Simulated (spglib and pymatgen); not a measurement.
SbH$_{3}$S(O$_{2}$F$_{3}$)$_{2}$ structure problem

Data:

```
CELL_PARAMETERS angstrom
      5.29020     0.00000     0.00000
      0.14928     8.17824     0.00000
      2.52913     0.45439     9.69135
ATOMIC_POSITIONS crystal
  Sb 0.86580 0.74720 0.68350
  Sb 0.13420 0.25280 0.31650
  H  0.39710 0.74100 0.41040
  H  0.60290 0.25900 0.58960
  H  0.79990 0.54360 0.17350
  H  0.20010 0.45640 0.82650
  H  0.81680 0.97980 0.18040
  H  0.18320 0.02020 0.81960
  S  0.57020 0.76760 0.19080
  S  0.42980 0.23240 0.80920
  O  0.57530 0.75950 0.34370
  O  0.42470 0.24050 0.65630
  O  0.66690 0.60280 0.13050
  O  0.33310 0.39720 0.86950
  O  0.79690 0.88230 0.12440
  O  0.20310 0.11770 0.87560
  O  0.32570 0.80800 0.16410
  O  0.67430 0.19200 0.83590
  F  0.13220 0.70580 0.51610
  F  0.86780 0.29420 0.48390
  F  0.99770 0.55710 0.77060
  F  0.00230 0.44290 0.22940
  F  0.12420 0.87520 0.74020
  F  0.87580 0.12480 0.25980
  F  0.63770 0.60550 0.62510
  F  0.36230 0.39450 0.37490
  F  0.61850 0.78590 0.85270
  F  0.38150 0.21410 0.14730
  F  0.74650 0.93390 0.59610
  F  0.25350 0.06610 0.40390
```

Q: What is the symmetry of this crystal? Give space group, standard cell and sites.

A: Triclinic, point group -1, Pearson symbol aP30; the primitive cell holds 30 atoms. Sites, in one of the equivalent choices of origin:

Space group P-1 (No. 2); a = 5.2902 Å, b = 8.1796 Å, c = 10.0262 Å, α = 87.14°, β = 75.39°, γ = 88.95°

```json
[
 {"atom": "Sb", "site": "2i", "symmetry": "1", "x": "0.1342", "y": "0.2528", "z": "0.3165"},
 {"atom": "H", "site": "2i", "symmetry": "1", "x": "0.6029", "y": "0.2590", "z": "0.5896"},
 {"atom": "H", "site": "2i", "symmetry": "1", "x": "0.2001", "y": "0.4564", "z": "0.8265"},
 {"atom": "H", "site": "2i", "symmetry": "1", "x": "0.1832", "y": "0.0202", "z": "0.8196"},
 {"atom": "S", "site": "2i", "symmetry": "1", "x": "0.4298", "y": "0.2324", "z": "0.8092"},
 {"atom": "O", "site": "2i", "symmetry": "1", "x": "0.4247", "y": "0.2405", "z": "0.6563"},
 {"atom": "O", "site": "2i", "symmetry": "1", "x": "0.6669", "y": "0.6028", "z": "0.1305"},
 {"atom": "O", "site": "2i", "symmetry": "1", "x": "0.2031", "y": "0.1177", "z": "0.8756"},
 {"atom": "O", "site": "2i", "symmetry": "1", "x": "0.3257", "y": "0.8080", "z": "0.1641"},
 {"atom": "F", "site": "2i", "symmetry": "1", "x": "0.1322", "y": "0.7058", "z": "0.5161"},
 {"atom": "F", "site": "2i", "symmetry": "1", "x": "0.0023", "y": "0.4429", "z": "0.2294"},
 {"atom": "F", "site": "2i", "symmetry": "1", "x": "0.8758", "y": "0.1248", "z": "0.2598"},
 {"atom": "F", "site": "2i", "symmetry": "1", "x": "0.3623", "y": "0.3945", "z": "0.3749"},
 {"atom": "F", "site": "2i", "symmetry": "1", "x": "0.3815", "y": "0.2141", "z": "0.1473"},
 {"atom": "F", "site": "2i", "symmetry": "1", "x": "0.2535", "y": "0.0661", "z": "0.4039"}
]
```

The structure is the DFT-relaxed one (GGA, GGA+U or r2SCAN) of Materials Project entry mp-1179614. By spglib and pymatgen, symprec 0.01 Å.
